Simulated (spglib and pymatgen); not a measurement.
```cif
data_Ba2Fe4O10Y2
_chemical_formula_sum 'Ba2 Y2 Fe4 O10'
_space_group_name_H-M_alt 'Pmma'
_space_group_IT_number 51
_space_group_name_Hall '-P 2a 2a'
_cell_length_a 7.94883
_cell_length_b 3.97092
_cell_length_c 7.70350
_cell_angle_alpha 90.000
_cell_angle_beta 90.000
_cell_angle_gamma 90.000
loop_
_atom_site_label
_atom_site_type_symbol
_atom_site_symmetry_multiplicity
_atom_site_Wyckoff_symbol
_atom_site_fract_x
_atom_site_fract_y
_atom_site_fract_z
_atom_site_occupancy
Ba1 Ba 2 a 0.00000 0.00000 0.00000 1
Y1 Y 2 c 0.00000 0.00000 0.50000 1
Fe1 Fe 2 f 0.25000 0.50000 0.72070 1
Fe2 Fe 2 f 0.25000 0.50000 0.25970 1
O1 O 4 j 0.00590 0.50000 0.31490 1
O2 O 2 e 0.25000 0.00000 0.31060 1
O3 O 2 f 0.25000 0.50000 0.01090 1
O4 O 2 e 0.25000 0.00000 0.67800 1
```

Task: Which lines does a powder of this crystal give with Cu Kα radiation (λ = 1.54184 Å)?

Result: Simulated powder pattern, Cu Kα, λ = 1.54184 Å (kinematic, ideal powder, no thermal factors, no anomalous dispersion; the 30 strongest lines at most, above 1 %, up to 2θ = 90°):

```tsv
2θ (°)	d (Å)	I/Imax (%)	hkl
22.37	3.974	8.5	(200)
22.39	3.971	8.5	(010)
23.09	3.852	6.4	(002)
31.86	2.809	86	(210)
32.37	2.766	100	(202)
32.38	2.765	100	(012)
33.97	2.639	8.5	(211)
34.94	2.568	10	(003)
39.71	2.270	32	(212)
45.65	1.987	32	(400)
45.70	1.985	32	(020)
47.19	1.926	18	(004)
52.82	1.733	3.0	(204)
57.08	1.614	38	(412)
57.10	1.613	38	(222)
58.07	1.588	41	(214)
58.75	1.572	3.7	(403)
58.79	1.571	3.7	(023)
66.58	1.405	19	(420)
67.76	1.383	12	(404)
67.79	1.382	12	(024)
75.68	1.257	7.2	(610)
75.74	1.256	7.2	(230)
75.96	1.253	8.1	(602)
76.03	1.252	8.1	(032)
78.25	1.222	6.2	(206)
78.26	1.222	6.2	(016)
80.37	1.195	3.7	(612)
80.43	1.194	3.7	(232)
85.58	1.135	13	(424)
```

The structure is the DFT-relaxed one (GGA, GGA+U or r2SCAN) of Materials Project entry mp-542205. Analysis: spglib and pymatgen, 0.01 Å.
